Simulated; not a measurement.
**Minibands of ZnSe/BeTe superlattices**

Aim: gap, minibands and decay constants of ZnSe/BeTe superlattices of several periods. The crystals are ZnSe zinc blende(111) and BeTe zinc blende(111), on a common net of side 4.059 Å (+0.0 % and +1.4 % against typed lattice constants near PBE's). Layer spacings come from each crystal relaxed along the normal on that net, and the joins take the mean spacing. The stacks are then relaxed. The first steps treat the bulk crystals alone. PBEsol has lattice constants of its own, so the true strain differs.

Program: an electronic-structure code. Level of theory: PBEsol DFT, plane waves, PAW files, in the first sound run; inputs show where later runs differ. Results are calculated unless marked as measured.

### Step 1. The structure

Symmetry: F-43m, No. 216, cubic system. Conventional cell: a = 5.740 Å, b = 5.740 Å, c = 5.740 Å, α = 90.00°, β = 90.00°, γ = 90.00°. Nearest to Zn lie 4 Se at 2.49 Å. Nearest to Se lie 4 Zn at 2.49 Å. Farther neighbours and most contacts between anions are not listed.

Coordinates:

```cif
data_structure
_symmetry_space_group_name_H-M 'F-43m'
_symmetry_Int_Tables_number 216
_cell_length_a 5.7401
_cell_length_b 5.7401
_cell_length_c 5.7401
_cell_angle_alpha 90.000
_cell_angle_beta 90.000
_cell_angle_gamma 90.000
_cell_volume 189.13
loop_
_atom_site_label
_atom_site_type_symbol
_atom_site_symmetry_multiplicity
_atom_site_Wyckoff_symbol
_atom_site_fract_x
_atom_site_fract_y
_atom_site_fract_z
_atom_site_occupancy
Zn1 Zn 4 a 0.00000 0.00000 0.00000 1
Se1 Se 4 d 0.75000 0.75000 0.75000 1
```

### Step 2. Relaxing along the normal, strain 0.0001, crystal ZnSe zinc blende(111)

The crystal is held to the common net and relaxed along the normal.

File input.yaml:

```yaml
crystal:
  lattice:
    - [4.059, 0.0, 0.0]
    - [-2.0295, 3.515197114, 0.0]
    - [0.0, 0.0, 9.9416165741]
  atoms:
    - { symbol: Zn, position: [0.0, 0.0, 0.0] }
    - { symbol: Se, position: [0.0, 0.0, 0.25] }
    - { symbol: Zn, position: [0.3333333333, 0.6666666667, 0.3333333333] }
    - { symbol: Se, position: [0.3333333333, 0.6666666667, 0.5833333333] }
    - { symbol: Zn, position: [0.6666666667, 0.3333333333, 0.6666666667] }
    - { symbol: Se, position: [0.6666666667, 0.3333333333, 0.9166666667] }
kpoints:
  mp_grid: { grid: [6, 6, 4] }
scf:
  occupations: { method: fixed }
  max_iter: 120
hamiltonian:
  xc: pbesol
output: {}
relax:
  f_tol: 0.01
  max_steps: 40
  cell: { fix: [a, b, angles] }
```

Launch:

```sh
$ dft run input.yaml --threads 4 --pin off --max-ram 8192MiB --backend cpu --events-out ev --progress --plain --runs-dir out
```

Numbers of over 12 decimals in the logs are rounded to 6 here.

Log:

```text
Engine: dft, aarch64-unknown-linux-gnu
Pseudopotentials: kind: paw
Pseudopotential: Zn, paw, valence charge 12, recommended cutoff 420 eV (normal), Zn.paw
Pseudopotential: Se, paw, valence charge 16, recommended cutoff 420 eV (normal), Se.paw
Functional definition: PBEsol
  exchange = pbesol_x
  correlation = pbesol_c
Crystal: 6 atoms, lattice volume = 141.849 Å³
Basis set: ecut = 420 eV, 2793 PW (Γ), exchange–correlation on 60×60×144 points (8 copies of the dense FFT grid, shifted against one another)
Bands: 51, of which v1, the nominal top of the filled ones, is band 42 counted from 1 (41 counted from 0)
Symmetry: 18 space group operations
Space group: R3m (ITA 160), of the structure as read, at distance tolerance 5.2e-5 Å
k-points: 24 of 144 (time reversal used)
Non-local potential: Zn, projectors of the file, l = 0: 2, l = 1: 2, l = 2: 3, l = 3: 1
Non-local potential: Se, projectors of the file, l = 0: 2, l = 1: 2, l = 2: 3, l = 3: 1
PAW form: soft (Blöchl's): semilocal exchange-correlation on the pseudo side does not see the compensation charge
PAW frozen core: Zn, regenerated for the run's functional, and the local potential with it (the file was generated under x = pbe(κ = 0.804, μ = 0.219515), c = pbe(β = 0.066725))
PAW frozen core: Se, regenerated for the run's functional, and the local potential with it (the file was generated under x = pbe(κ = 0.804, μ = 0.219515), c = pbe(β = 0.066725))
PAW one-centre angular grid: Zn, 590 points (default); XC on 64 Gauss nodes
PAW one-centre angular grid: Se, 590 points (default); XC on 64 Gauss nodes
Initial density: superposition of atomic densities (neutral atoms: chi_scale 0, normalization atom), corrected by the library's trained network
Initial wavefunctions: pseudopotential atomic-orbital guess
Functional: x = pbesol(κ = 0.804, μ = 0.123457), c = pbesol(β = 0.046)
SCF iter   1: F=—  HF=-26119.281499 eV  |F-HF|=—  |Δ(HF+E_count)|=         —  Δρ=3.68e-3  dr2=2.03e-2  ethr=1.77e-3  ⟨swp⟩=5.1  Hψ=4237  notcnv=0  defer=154
preconditioner: auto → Resta (q_TF=auto, 2.500 Å⁻¹)  ε∞=5.4  [insulator: Δε(μ)=0.990 eV  Ē_g=10.880 eV  n_scr=36 (ndim 8)  ℏωp=22.9 eV  f_vac=0.129  ε∞_Penn≈5.4]
SCF iter   2: F=—  HF=-26119.275168 eV  |F-HF|=—  |Δ(HF+E_count)|=   6.33e-3  Δρ=1.31e-3  dr2=4.63e-3  ethr=2.41e-5  ⟨swp⟩=2.0  Hψ=2059  notcnv=0  defer=161
SCF iter   3: F=—  HF=-26119.274547 eV  |F-HF|=—  |Δ(HF+E_count)|=   6.21e-4  Δρ=1.04e-3  dr2=1.43e-3  ethr=5.51e-6  ⟨swp⟩=2.0  Hψ=1791  notcnv=0  defer=114
automatic band count: iteration 3 solves 49 bands in place of 51: the levels show a gap, and the empty bands left out lie too high to hold charge; the band table lists the bands solved (type scf.n_extra_bands for more)
SCF iter   4: F=—  HF=-26119.274316 eV  |F-HF|=—  |Δ(HF+E_count)|=   2.31e-4  Δρ=3.34e-4  dr2=2.05e-4  ethr=1.70e-6  ⟨swp⟩=2.0  Hψ=1755  notcnv=0  defer=114
SCF iter   5: F=—  HF=-26119.274427 eV  |F-HF|=—  |Δ(HF+E_count)|=   1.12e-4  Δρ=1.33e-4  dr2=3.11e-5  ethr=2.44e-7  ⟨swp⟩=2.1  Hψ=1784  notcnv=0  defer=76
SCF iter   6: F=—  HF=-26119.274454 eV  |F-HF|=—  |Δ(HF+E_count)|=   2.63e-5  Δρ=2.67e-5  dr2=8.09e-7  ethr=3.70e-8  ⟨swp⟩=2.0  Hψ=1779  notcnv=0  defer=45
SCF iter   7: F=—  HF=-26119.274455 eV  |F-HF|=—  |Δ(HF+E_count)|=   1.50e-6  Δρ=8.23e-6  dr2=8.45e-8  ethr=1.19e-10  ⟨swp⟩=3.0  Hψ=5175  notcnv=0
SCF iter   8: F=-26119.274455 eV  HF=-26119.274455 eV  |F-HF|=8.89e-9  |Δ(HF+E_count)|=   6.53e-8  Δρ=2.13e-6  dr2=6.65e-9  ethr=1.01e-10  ⟨swp⟩=4.5  Hψ=4411  notcnv=0
SCF 1 converged in 8 iterations: F = -26119.274455 eV  dr2 = 6.65e-9
  greatest PAW one-centre occupation: 1.000 electrons in one spin orbital (limit 2), on the Se atom at site 5 (counted from 0), in its partial waves of l = 2
relax step   1: F+E_penalty+E_count = -26119.27445507 eV  Δ(F+E_penalty+E_count) = +0.000e0 eV  max|allowed force component| = 4.935e-4 eV/Å  Δτ_max = 0.0000 Å  P = -3.215 GPa  Ω = 141.849 Å³  fix = [a, b, alpha, beta, gamma]  reactions: a -3.199, b -3.199 GPa  (8 SCF iters, dr2 threshold 1.00e-7 eV, accepted)
Crystal: 6 atoms, lattice volume = 137.941 Å³
Basis set: ecut = 420 eV, 2709 PW (Γ), exchange–correlation on 60×60×144 points (8 copies of the dense FFT grid, shifted against one another)
Initial density: handed on by an earlier stage of this run
Initial wavefunctions: those handed on with the density
iter 1 solved again at ethr=5.32e-6 eV; its pass at ethr=3.10e-3 eV (dr2=4.47e-3 eV) is discarded
SCF iter   1: F=—  HF=-26119.321505 eV  |F-HF|=—  |Δ(HF+E_count)|=         —  Δρ=2.29e-3  dr2=4.66e-3  ethr=5.32e-6  ⟨swp⟩=2.0  Hψ=5420  notcnv=0  defer=88
automatic band count: iteration 1 solves 48 bands in place of 51: the levels show a gap, and the empty bands left out lie too high to hold charge; the band table lists the bands solved (type scf.n_extra_bands for more)
preconditioner: auto → Resta (q_TF=auto, 2.512 Å⁻¹)  ε∞=6.2  [insulator: Δε(μ)=1.026 eV  Ē_g=10.204 eV  n_scr=36 (ndim 8)  ℏωp=23.2 eV  f_vac=0.108  ε∞_Penn≈6.2]
SCF iter   2: F=—  HF=-26119.320271 eV  |F-HF|=—  |Δ(HF+E_count)|=   1.23e-3  Δρ=1.27e-3  dr2=1.60e-3  ethr=5.32e-6  ⟨swp⟩=2.3  Hψ=1390  notcnv=0  defer=89
SCF iter   3: F=—  HF=-26119.319887 eV  |F-HF|=—  |Δ(HF+E_count)|=   3.84e-4  Δρ=3.23e-4  dr2=1.47e-4  ethr=1.91e-6  ⟨swp⟩=2.0  Hψ=1816  notcnv=0  defer=89
SCF iter   4: F=—  HF=-26119.319838 eV  |F-HF|=—  |Δ(HF+E_count)|=   4.88e-5  Δρ=2.12e-4  dr2=5.39e-5  ethr=1.76e-7  ⟨swp⟩=2.0  Hψ=1694  notcnv=0  defer=62
SCF iter   5: F=—  HF=-26119.319836 eV  |F-HF|=—  |Δ(HF+E_count)|=   2.55e-6  Δρ=6.27e-5  dr2=7.15e-6  ethr=6.42e-8  ⟨swp⟩=2.0  Hψ=1690  notcnv=0  defer=51
SCF iter   6: F=—  HF=-26119.319838 eV  |F-HF|=—  |Δ(HF+E_count)|=   2.72e-6  Δρ=1.76e-5  dr2=8.14e-7  ethr=8.51e-9  ⟨swp⟩=2.0  Hψ=2118  notcnv=0  defer=55
SCF iter   7: F=-26119.319839 eV  HF=-26119.319839 eV  |F-HF|=9.45e-8  |Δ(HF+E_count)|=   3.46e-7  Δρ=6.30e-6  dr2=6.27e-8  ethr=7.14e-10  ⟨swp⟩=4.0  Hψ=4273  notcnv=0
SCF 2 converged in 7 iterations: F = -26119.319839 eV  dr2 = 6.27e-8
relax step   2: F+E_penalty+E_count = -26119.31983876 eV  Δ(F+E_penalty+E_count) = -4.538e-2 eV  max|allowed force component| = 1.902e-2 eV/Å  Δτ_max = 0.0172 Å  P = -1.727 GPa  Ω = 137.941 Å³  energy of the carried Pulay correction = +1.165e-3 eV  fix = [a, b, alpha, beta, gamma]  reactions: a -2.380, b -2.380 GPa  (7 SCF iters, dr2 threshold 6.00e-7 eV, accepted)
Crystal: 6 atoms, lattice volume = 137.475 Å³
Basis set: ecut = 420 eV, 2685 PW (Γ), exchange–correlation on 60×60×144 points (8 copies of the dense FFT grid, shifted against one another)
iter 1 solved again at ethr=5.66e-8 eV; its pass at ethr=3.10e-3 eV (dr2=4.75e-5 eV) is discarded
SCF iter   1: F=—  HF=-26119.320547 eV  |F-HF|=—  |Δ(HF+E_count)|=         —  Δρ=1.81e-4  dr2=5.06e-5  ethr=5.66e-8  ⟨swp⟩=3.0  Hψ=5357  notcnv=0  defer=89
automatic band count: iteration 1 solves 48 bands in place of 51: the levels show a gap, and the empty bands left out lie too high to hold charge; the band table lists the bands solved (type scf.n_extra_bands for more)
preconditioner: auto → Resta (q_TF=auto, 2.513 Å⁻¹)  ε∞=6.2  [insulator: Δε(μ)=1.025 eV  Ē_g=10.206 eV  n_scr=36 (ndim 8)  ℏωp=23.3 eV  f_vac=0.109  ε∞_Penn≈6.2]
SCF iter   2: F=—  HF=-26119.320534 eV  |F-HF|=—  |Δ(HF+E_count)|=   1.24e-5  Δρ=1.13e-4  dr2=1.99e-5  ethr=5.66e-8  ⟨swp⟩=1.4  Hψ=1125  notcnv=0  defer=89
SCF iter   3: F=—  HF=-26119.320531 eV  |F-HF|=—  |Δ(HF+E_count)|=   3.55e-6  Δρ=4.69e-5  dr2=2.21e-6  ethr=2.37e-8  ⟨swp⟩=2.0  Hψ=1761  notcnv=0  defer=89
SCF iter   4: F=—  HF=-26119.320529 eV  |F-HF|=—  |Δ(HF+E_count)|=   1.25e-6  Δρ=1.65e-5  dr2=4.42e-7  ethr=5.24e-10  ⟨swp⟩=3.3  Hψ=4967  notcnv=0
SCF iter   5: F=-26119.320530 eV  HF=-26119.320530 eV  |F-HF|=2.85e-8  |Δ(HF+E_count)|=   1.96e-7  Δρ=4.02e-6  dr2=3.71e-8  ethr=5.24e-10  ⟨swp⟩=4.0  Hψ=4244  notcnv=0
SCF 3 converged in 5 iterations: F = -26119.320530 eV  dr2 = 3.71e-8
relax step   3: F+E_penalty+E_count = -26119.32052971 eV  Δ(F+E_penalty+E_count) = -6.909e-4 eV  max|allowed force component| = 4.553e-3 eV/Å  Δτ_max = 0.0008 Å  P = -1.528 GPa  Ω = 137.475 Å³  energy of the carried Pulay correction = +1.306e-3 eV  fix = [a, b, alpha, beta, gamma]  reactions: a -2.295, b -2.295 GPa  (5 SCF iters, dr2 threshold 4.40e-7 eV, accepted)
Initial wavefunctions: pseudopotential atomic-orbital guess (no wavefunctions were taken with the density)
iter 1 solved again at ethr=3.13e-8 eV; its pass at ethr=3.10e-3 eV (dr2=2.63e-5 eV) is discarded
SCF iter   1: F=—  HF=-26119.319274 eV  |F-HF|=—  |Δ(HF+E_count)|=         —  Δρ=5.12e-5  dr2=8.23e-7  ethr=3.13e-8  ⟨swp⟩=3.0  Hψ=7598  notcnv=0  defer=159
preconditioner: auto → Resta (q_TF=auto, 2.513 Å⁻¹)  ε∞=5.4  [insulator: Δε(μ)=1.024 eV  Ē_g=11.050 eV  n_scr=36 (ndim 8)  ℏωp=23.3 eV  f_vac=0.110  ε∞_Penn≈5.4]
SCF iter   2: F=—  HF=-26119.319274 eV  |F-HF|=—  |Δ(HF+E_count)|=   4.15e-7  Δρ=6.08e-5  dr2=2.31e-6  ethr=9.80e-10  ⟨swp⟩=2.0  Hψ=2145  notcnv=0  defer=116
SCF iter   3: F=—  HF=-26119.319274 eV  |F-HF|=—  |Δ(HF+E_count)|=   1.42e-8  Δρ=1.38e-5  dr2=8.43e-8  ethr=9.80e-10  ⟨swp⟩=2.0  Hψ=1709  notcnv=0  defer=116
SCF iter   4: F=—  HF=-26119.319274 eV  |F-HF|=—  |Δ(HF+E_count)|=   1.28e-7  Δρ=1.79e-6  dr2=2.49e-9  ethr=1.00e-10  ⟨swp⟩=2.0  Hψ=1775  notcnv=0  defer=116
SCF iter   5: F=—  HF=-26119.319274 eV  |F-HF|=—  |Δ(HF+E_count)|=   7.74e-9  Δρ=1.23e-6  dr2=1.00e-9  ethr=2.96e-12  ⟨swp⟩=2.0  Hψ=2141  notcnv=0  defer=116
SCF iter   6: F=—  HF=-26119.319274 eV  |F-HF|=—  |Δ(HF+E_count)|=   2.61e-9  Δρ=3.53e-7  dr2=1.82e-10  ethr=1.19e-12  ⟨swp⟩=2.0  Hψ=2141  notcnv=0  defer=116
SCF iter   7: F=-26119.319274 eV  HF=-26119.319274 eV  |F-HF|=7.28e-12  |Δ(HF+E_count)|=  1.89e-10  Δρ=8.84e-8  dr2=1.60e-11  ethr=1.00e-12  ⟨swp⟩=4.0  Hψ=4336  notcnv=0
SCF 4 converged in 7 iterations: F = -26119.319274 eV  dr2 = 1.60e-11
relax step   4: F+E_penalty+E_count = -26119.31927386 eV  Δ(F+E_penalty+E_count) = +1.256e-3 eV  max|allowed force component| = 4.462e-3 eV/Å  Δτ_max = 0.0000 Å  P = -1.530 GPa  Ω = 137.475 Å³  fix = [a, b, alpha, beta, gamma]  reactions: a -2.296, b -2.296 GPa  stress off target by 3.84e-3 GPa on what of the cell is left free  SCF on the basis re-selected at this cell (its energy is not comparable with the rows above)  (7 SCF iters)
basis re-selected at this cell: Δ(F+E_penalty+E_count) = +1.256e-3 eV, ΔP = -0.002 GPa vs the last step (what re-selecting the basis moved, of the pressure what is left beyond the Pulay correction that the steps carried, after the strain that the cell walked since its last selection, with what the two solves' SCF thresholds leave and, on support functions, any second-order correction that the steps lacked; it is no m [...]
SCF converged after 7 iterations
Free energy (F): -26119.319274 eV
Harris-Foulkes:  -26119.319274 eV  (|F-HF|=7.28e-12)
Internal energy: -26119.319274 eV  (E = F + TS)
E sigma→0 (E₀):  -26119.319274 eV
Fermi energy:    6.660765 eV
--- Per-component energies (eV) ---
  E_band       = -1164.253294
  E_kinetic    = 749.434893
  E_local      = -13213.381442  (includes V_loc(G=0)·N_el)
  E_nonlocal   = 68.596978
  E_hartree    = 6109.292571
  E_xc         = -716.325546
  E_vxc        = -450.954164  (∫ρ·V_xc dr)
  E_paw        = -10977.240516  (= ΣΔE_a)
  E_vpaw       = -536.531710  (= ΣTr[D̂ρ^β])
  E_aug_tail   = -0.002810  (compensation charges beyond the density's cutoff)
  E_ewald      = -8145.110818
  E_core_change = 5.417416  (= ΣΔE_core)
  E_smearing   = -0.000000  (= −TS)
  E_closure    = 0.000000  (closes the sum)
  Σ components = -26119.319274   (vs F -26119.319274, Δ=0.00e0)
--- Forces (eV/Å), atoms counted from 1 ---
  atom   1  Zn     0.00000000     0.00000000     0.00446206
  atom   2  Se    -0.00000000    -0.00000000    -0.00446202
  atom   3  Zn     0.00000000     0.00000000     0.00446206
  atom   4  Se    -0.00000000    -0.00000000    -0.00446202
  atom   5  Zn     0.00000000     0.00000000     0.00446206
  atom   6  Se    -0.00000000    -0.00000000    -0.00446202
  max |Σ_I F_I| component: 1.44e-7 eV/Å
--- Stress (GPa, compression-positive) ---
       -2.296462       0.000000       0.000000
        0.000000      -2.296462       0.000000
       -0.000000       0.000000       0.003844
  P = ⅓ Tr σ = -1.5297 GPa (-15.297 kbar)
--- Relaxed structure (3 steps of the walk, 3 accepted, 1 SCFs on fresh bases) ---
  F+E_penalty+E_count = -26119.31927386 eV   max|allowed force component| = 4.462e-3 eV/Å   (the final SCF, on the basis selected at the relaxed cell)
  cell:  # Å, volume = 137.4745 Å³
    - [4.059000, 0, 0]
    - [-2.029500, 3.515197, 0]
    - [0, 0, 9.635039]
  atoms:
    - { symbol: Zn, position: [0, 0, -0.00181083] }
    - { symbol: Se, position: [0, 0, 0.251811] }
    - { symbol: Zn, position: [0.333333, 0.666667, 0.331523] }
    - { symbol: Se, position: [0.333333, 0.666667, 0.585144] }
    - { symbol: Zn, position: [0.666667, 0.333333, 0.664856] }
    - { symbol: Se, position: [0.666667, 0.333333, 0.918477] }
```

Wall time 12 s (4 threads of Arm Neoverse V2, shared host); peak memory 0.51 GiB.

Relaxation path:

```
step  energy less that of the first step (eV)  largest force component (eV/Å)  pressure (GPa)  volume (Å³)
   1                                   0.0000                          0.0005           -3.22       141.85
   2                                  -0.0454                          0.0190           -1.73       137.94
   3                                  -0.0461                          0.0046           -1.53       137.47
  4*                                  -0.0448                          0.0045           -1.53       137.47
```

Relaxation steps marked * repeat the geometry before them on a plane-wave basis chosen anew for their cell, so energy and pressure can jump there.

Forces are held to the 18 operations that the run works with; a distortion that breaks them can't arise in this run.

```
     cell as run  before  after  change
           a (Å)   4.059  4.059  +0.0 %
           b (Å)   4.059  4.059  +0.0 %
           c (Å)   9.942  9.635  -3.1 %
volume (Å³/atom)   23.64  22.91  -3.1 %
```

The atoms that moved most (Å, as changes of fractional coordinates times the final cell):

```
atom     dx     dy      dz  length
 Se2  0.000  0.000   0.017   0.017
 Zn5  0.000  0.000  -0.017   0.017
 Se6  0.000  0.000   0.017   0.017
 Zn1  0.000  0.000  -0.017   0.017
 Zn3  0.000  0.000  -0.017   0.017
 Se4  0.000  0.000   0.017   0.017
```

Final coordinates:

```xyz
6
Lattice="4.0590 0.0000 0.0000 -2.0295 3.5152 0.0000 0.0000 0.0000 9.6350" Properties=species:S:1:pos:R:3 pbc="T T T"
Zn    0.0000    0.0000   -0.0174
Se    0.0000    0.0000    2.4262
Zn    0.0000    2.3435    3.1942
Se    0.0000    2.3435    5.6379
Zn    2.0295    1.1717    6.4059
Se    2.0295    1.1717    8.8496
```

Numbers from this step:

* free energy: -26119.3193 eV
* Fermi energy: 6.661 eV
* pressure: -1.530 GPa

The relaxation ends with a largest force component of 0.0045 eV/Å.

### Step 3. The bulk crystal and its band edges, strain 0.0001, crystal ZnSe zinc blende(111)

The band edges of this cell are searched, off the mesh as well.

File input.yaml:

```yaml
crystal:
  lattice:
    - [4.059, 0.0, 0.0]
    - [-2.0295, 3.515197114, 0.0]
    - [0.0, 0.0, 9.6350385098]
  atoms:
    - { symbol: Zn, position: [0.0, 0.0, -0.0018108273] }
    - { symbol: Se, position: [0.0, 0.0, 0.2518108273] }
    - { symbol: Zn, position: [0.3333333333, 0.6666666667, 0.331522506] }
    - { symbol: Se, position: [0.3333333333, 0.6666666667, 0.5851441606] }
    - { symbol: Zn, position: [0.6666666667, 0.3333333333, 0.6648558394] }
    - { symbol: Se, position: [0.6666666667, 0.3333333333, 0.918477494] }
kpoints:
  mp_grid: { grid: [8, 8, 4] }
  band_path: { path: [VBM, CBM], npoints: 24 }
scf:
  occupations: { method: fixed }
  max_iter: 120
hamiltonian:
  xc: pbesol
output:
  eigenvalues: true
checkpoint:
  write: ZnSe.run
  compress: false
  write_wavefunctions: false
```

Log:

```text
[...]
Crystal: 6 atoms, lattice volume = 137.475 Å³
Basis set: ecut = 420 eV, 2685 PW (Γ)
Bands: 51, of which v1, the nominal top of the filled ones, is band 42 counted from 1 (41 counted from 0)
Symmetry: 18 space group operations
[...]
k-points: 35 of 256 (time reversal used)
[...]
SCF iter   1: F=—  HF=-26119.334222 eV  |F-HF|=—  |Δ(HF+E_count)|=         —  Δρ=3.85e-3  dr2=2.07e-2  ethr=1.77e-3  ⟨swp⟩=5.2  Hψ=6187  notcnv=0  defer=220
[...]
SCF iter   7: F=-26119.326781 eV  HF=-26119.326781 eV  |F-HF|=5.94e-8  |Δ(HF+E_count)|=   1.78e-6  Δρ=6.69e-6  dr2=4.54e-8  ethr=1.19e-10  ⟨swp⟩=8.9  Hψ=8001  notcnv=0
SCF 1 converged in 7 iterations: F = -26119.326781 eV  dr2 = 4.54e-8
[...]
NSCF: frozen V_eff on 34 k-points
[...]
SCF converged after 7 iterations
Free energy (F): -26119.326781 eV
[...]
Internal energy: -26119.326781 eV  (E = F + TS)
E sigma→0 (E₀):  -26119.326781 eV
Fermi energy:    6.659567 eV
[...]
--- Band table (eV; the first three rows and the last of 35) ---
  k-point 0: bands = [... 38 lower, 5.7756, 6.4980, 6.4980, 6.6596, 7.6836, 8.9363, 8.9363, 12.1822, ... 5 higher]
  k-point 1: bands = [... 38 lower, 5.9893, 5.9893, 6.4213, 6.4213, 8.3061, 8.8116, 9.0488, 12.3122, ... 5 higher]
  k-point 2: bands = [... 38 lower, 6.2269, 6.2269, 6.2269, 6.2269, 8.7636, 8.9111, 8.9111, 12.4658, ... 5 higher]
  k-point 34: bands = [... 38 lower, 4.1505, 4.5277, 4.5277, 5.1606, 10.8354, 11.4927, 11.4927, 11.9163, ... 5 higher]
```

Run time: 16 s. Hardware: 4 threads; peak memory 0.52 GiB.

Numbers from this step:

| Item | Value |
| --- | --- |
| free energy | -26119.3268 eV |
| Fermi energy | 6.660 eV |
| gap on the k-mesh | 1.024 eV |
| gap on path | 1.024 eV, by band count; negative where bands overlap |
| edge places on path | 0, 0 1/A along the path |

Levels at VBM (eV): -6.64, -6.64, -6.63, -6.57, -6.57, -6.57, -6.57, -6.46, -6.46, -6.27, -6.27, -6.26, -6.26, -6.26, -6.26, -4.08, -4.08, -0.88, -0.88, -0.88, -0.88, -0.16, -0.16, 0.00, 1.02, 2.28, 2.28, 5.52, 5.52, 5.92, 6.18, 6.18, 6.18.

The searched edges give 1.02 eV, as on the mesh.

(Part 1 of 5 ends here.)

[Logs are printed without paths, hosts, clocks, repeated set-up lines and the standing remarks that a program may print on its own settings, such as how far it seeks lower states.]

[Hosts, paths, dates, database ids (printed as entryN), source tags and the programs' standing remarks are cut or masked in the printed files.]
